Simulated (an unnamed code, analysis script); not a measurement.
## Turning one moment of MnS (Browneite): two constants from two angles

Does a Heisenberg term describe MnS (Browneite)? Work out the constants by hand from 90° and 180°, and test them at other angles.

Method: PBEsol with U = 4 eV on Mn d (ortho-atomic projectors), PAW set soft_1 (files made for PBE), in the unnamed code.

## (1) Set-up

Symmetry: F-43m, No. 216, cubic system. Conventional cell: a = 5.600 Å, b = 5.600 Å, c = 5.600 Å, α = 90.00°, β = 90.00°, γ = 90.00°. Nearest to Mn lie 4 S at 2.42 Å. Nearest to S lie 4 Mn at 2.42 Å. Farther neighbours and most contacts between anions are not listed.

As a file:

```cif
data_structure
_symmetry_space_group_name_H-M 'F-43m'
_symmetry_Int_Tables_number 216
_cell_length_a 5.6000
_cell_length_b 5.6000
_cell_length_c 5.6000
_cell_angle_alpha 90.000
_cell_angle_beta 90.000
_cell_angle_gamma 90.000
_cell_volume 175.62
loop_
_atom_site_label
_atom_site_type_symbol
_atom_site_symmetry_multiplicity
_atom_site_Wyckoff_symbol
_atom_site_fract_x
_atom_site_fract_y
_atom_site_fract_z
_atom_site_occupancy
Mn1 Mn 4 a 0.00000 0.00000 0.00000 1
S1 S 4 c 0.75000 0.75000 0.25000 1
```

The cell of this run holds 4 atoms, 2 of them with a starting moment; values «a cell» refer to the cell of the run in question.

## (2) One of the runs

input.yaml

```yaml
crystal:
  lattice:
    - [0.0, 2.8, 2.8]
    - [5.6, 0.0, 5.6]
    - [5.6, 2.8, 2.8]
  atoms:
    - { symbol: Mn, position: [0.0, 0.0, 0.0], spin: 4.27, spin_axis: [0.0, 0.0, 1.0] }
    - { symbol: Mn, position: [0.0, 0.5, 0.0], spin: 4.27, spin_axis: [0.0, 0.0, -1.0] }
    - { symbol: S, position: [0.25, 0.0, 0.25] }
    - { symbol: S, position: [0.25, 0.5, 0.25] }
kpoints:
  mp_grid: { grid: [5, 5, 5] }
hamiltonian:
  xc: pbesol
  hubbard:
    projectors: ortho-atomic
    sites: [{ species: Mn, l: d, u_eff: 4.0 }]
  pseudopotentials: { kind: paw, paw: { folder: soft_1 }, xc_functional: pbe }
scf:
  occupations: { method: fermi_dirac, width: 0.05 }
  max_iter: 120
  convergence: { dr2_threshold: 1.0e-08 }
basis:
  ecutwfc: 420.0
magnetization:
  noncollinear: true
magnetic_configurations:
  lock: { kind: ray, floor_fraction: 0.25 }
  seed: rotate
  angular_fan:
    site: 1
    rotation_axis: [0, 1, 0]
    angles_deg: [0, 30, 60, 90, 135, 180]
checkpoint:
  read: start
```

Command:

```bash
$ dft run input.yaml --threads 4 --pin off --max-ram 8192MiB --backend cpu --events-out ev --progress --plain --runs-dir out
```

Numbers of over 12 decimals in the logs are rounded to 6 here.

The log of the run:

```text
[...]
fan1.60                  converged      -9507.3479903                   +46.647     9.60e-3       1.92e-2      0    0     1
  fan1.90                  converged      -9507.2988200                   +95.447     1.83e-5       2.33e-2      1    0     1
  fan1.180                 converged      -9507.1928617                  +201.406    5.32e-16      1.06e-15      0    0     4
  no lower state was looked for behind 4 of the runs: none is made under a magnetisation constraint held to the close
[key lines of the parts left out:]
SCF converged after 5 iterations
Magnetization: |M| = 0.0000 μB,  M = (+0.0000, -0.0000, -0.0000) μB
Free energy (F): -9507.394268 eV
Fermi energy:    7.327476 eV
```

It took 4.5 min on 4 threads of Arm Neoverse V1, shared host; peak memory 1.2 GiB; 18 min of CPU time.

## (3) The energies

The batch turns atom 1 of the input (counted from 0, Mn) about y, from the antiferromagnetic reference. Energies are those of the cell, corrected to the locked directions.

| angle θ (°) | E (meV) | turned moment (μB) |
| --- | --- | --- |
| 0 | 0.00 | 4.269 |
| 30 | 12.31 | 4.274 |
| 60 | 46.65 | 4.286 |
| 90 | 95.45 | 4.303 |
| 135 | ? | 4.330 |
| 180 | 201.41 | 4.343 |

Wanted: E at 135°.

## (4) Two constants

A bilinear term goes as cos θ and a biquadratic one as cos²θ, so E(θ) = A (1 − cos θ) + B sin²θ. At 180° the sine vanishes: A = E(180°)/2 = 201.41/2 = 100.705 meV. At 90°, E = A + B, so B = 95.45 − (100.705) = -5.255 meV.

| θ (°) | from A and B (meV) | computed (meV) |
| --- | --- | --- |
| 30 | 12.18 | 12.31 |
| 60 | 46.41 | 46.65 |

At 135°: 100.705 × 1.7071 + (-5.255) × 0.5000 = 169.3 meV.

## (5) Results

| Property | Result |
| --- | --- |
| A | 101 meV |
| B | -5.25 meV |
| predicted at 135° | 169 meV |
| computed at 135° | 169 meV |

What this shows: The two constants predict 169.3 meV, and the batch gave 169.0 meV. |B| is 5.2 % of |A|, so a Heisenberg term alone is not enough. A > 0: the reference is the lower of the two collinear ends. With two magnetic atoms a cell and E = −Σ J e·e over ordered pairs, A = 2 s J_sum with s = -1 for the reference, so the couplings of one atom to all images of the other sum to -50.4 meV. Couplings of the turned atom to its own images don't enter, and spin–orbit coupling is switched off. The reference is the best of 2 collinear starts, and the real order can be another.

[Logs and program files are shortened in this print: banners, set-up blocks, solver, clock and traceback lines can be left out without a mark of their own.]

[Logs are printed without paths, hosts, clocks, repeated set-up lines and the standing remarks that a program may print on its own settings, such as how far it seeks lower states.]

[Hosts, paths, dates, database ids (printed as entryN), source tags and the programs' standing remarks are cut or masked in the printed files.]
